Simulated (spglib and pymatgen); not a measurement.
# K3ClO: one structure

```
CELL_PARAMETERS angstrom
      7.31195     0.00000     0.00000
      0.00000    10.22991     0.00000
      0.00000     0.00000     7.16195
ATOMIC_POSITIONS crystal
  K  0.47664 0.75000 0.06827
  K  0.52336 0.25000 0.93173
  K  0.02336 0.25000 0.56827
  K  0.97664 0.75000 0.43173
  K  0.79558 0.53606 0.79622
  K  0.20442 0.46394 0.20378
  K  0.70442 0.46394 0.29622
  K  0.29558 0.53606 0.70378
  K  0.29558 0.96394 0.70378
  K  0.70442 0.03606 0.29622
  K  0.20442 0.03606 0.20378
  K  0.79558 0.96394 0.79622
  Cl 0.45451 0.25000 0.49139
  Cl 0.54549 0.75000 0.50861
  Cl 0.04549 0.75000 0.99139
  Cl 0.95451 0.25000 0.00861
  O  0.50000 0.50000 0.00000
  O  0.00000 0.50000 0.50000
  O  0.00000 0.00000 0.50000
  O  0.50000 0.00000 0.00000
```

### Question
Write the same structure as an XYZ file.

### Answer

```xyz
20
Lattice="7.3120 0.0000 0.0000 0.0000 10.2299 0.0000 0.0000 0.0000 7.1619" Properties=species:S:1:pos:R:3 pbc="T T T"
K      3.4852     7.6724     0.4889
K      3.8268     2.5575     6.6730
K      0.1708     2.5575     4.0699
K      7.1411     7.6724     3.0920
K      5.8172     5.4838     5.7025
K      1.4947     4.7461     1.4595
K      5.1507     4.7461     2.1215
K      2.1613     5.4838     5.0404
K      2.1613     9.8610     5.0404
K      5.1507     0.3689     2.1215
K      1.4947     0.3689     1.4595
K      5.8172     9.8610     5.7025
Cl     3.3234     2.5575     3.5193
Cl     3.9886     7.6724     3.6426
Cl     0.3326     7.6724     7.1003
Cl     6.9793     2.5575     0.0617
O      3.6560     5.1150     0.0000
O      0.0000     5.1150     3.5810
O      0.0000     0.0000     3.5810
O      3.6560     0.0000     0.0000
```

Structure: Materials Project mp-572291, relaxed with DFT. Analysis: spglib and pymatgen, 0.01 Å.
